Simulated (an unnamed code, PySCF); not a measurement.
Energy landscape of Be3 (cation, charge +1), lowest doublet found (which spin is the ground state isn't settled by this scan): linear chain of 3 equally spaced Be atoms, symmetric stretch. Scanned: Be-Be spacing.

Methods: UHF/def2-SVP (PySCF); UKS-PBE0/cc-pVTZ = unrestricted PBE0/cc-pVTZ (unnamed code); UHF/cc-pVTZ (unnamed code); FCI/cc-pVTZ = full CI/cc-pVTZ, frozen core in the unnamed code.

Energies relative to the lowest point of each profile, in kcal/mol:

```json
[
 {"r / Å": "2.05", "UHF": "7.9", "UKS-PBE0/cc-pVTZ": "2.6", "UHF/cc-pVTZ": "6.3"},
 {"r / Å": "2.20", "UHF": "0.9", "UKS-PBE0/cc-pVTZ": "0.0", "UHF/cc-pVTZ": "0.4"},
 {"r / Å": "2.35", "UHF": "0.0", "UKS-PBE0/cc-pVTZ": "2.5", "UHF/cc-pVTZ": "0.0"},
 {"r / Å": "2.53", "UHF": "3.6", "UKS-PBE0/cc-pVTZ": "9.2", "UHF/cc-pVTZ": "3.8"},
 {"r / Å": "2.75", "UHF": "11.4", "UKS-PBE0/cc-pVTZ": "19.4", "UHF/cc-pVTZ": "11.4"},
 {"r / Å": "3.01", "UHF": "22.0", "UKS-PBE0/cc-pVTZ": "31.3", "UHF/cc-pVTZ": "21.7"},
 {"r / Å": "3.30", "UHF": "33.0", "UKS-PBE0/cc-pVTZ": "42.8", "UHF/cc-pVTZ": "32.7"},
 {"r / Å": "4.18", "UHF": "56.0", "UKS-PBE0/cc-pVTZ": "62.6", "UHF/cc-pVTZ": "56.7"},
 {"r / Å": "4.84", "UHF": "64.9", "UKS-PBE0/cc-pVTZ": "66.9", "UHF/cc-pVTZ": "65.9"},
 {"r / Å": "5.50", "UHF": "69.1", "UKS-PBE0/cc-pVTZ": "67.8", "UHF/cc-pVTZ": "70.0"},
 {"r / Å": "6.38", "UHF": "71.2", "UKS-PBE0/cc-pVTZ": "67.4", "UHF/cc-pVTZ": "72.0"},
 {"r / Å": "7.48", "UHF": "72.1", "UKS-PBE0/cc-pVTZ": "66.3", "UHF/cc-pVTZ": "72.8"}
]
```

Question: Estimate the FCI/cc-pVTZ values at these points.

Answer: 2.05: 3.7; 2.20: 0.0; 2.35: 1.5; 2.53: 7.0; 2.75: 16.2; 3.01: 27.5; 3.30: 38.9; 4.18: 61.5; 4.84: 69.8; 5.50: 73.9; 6.38: 76.2; 7.48: 77.3 (kcal/mol).

The scan ran from 1.54 to 7.48; beyond the range shown the relaxed coordinates jump or full CI changes its symmetry label. The unrestricted determinant behind UHF, UHF/cc-pVTZ is spin-contaminated on part of the scan (<S²> up to 1.3, against 0.75 for the pure state). The unrestricted determinant behind UKS-PBE0/cc-pVTZ is spin-contaminated on part of the scan (<S²> up to 0.9, against 0.75 for the pure state).
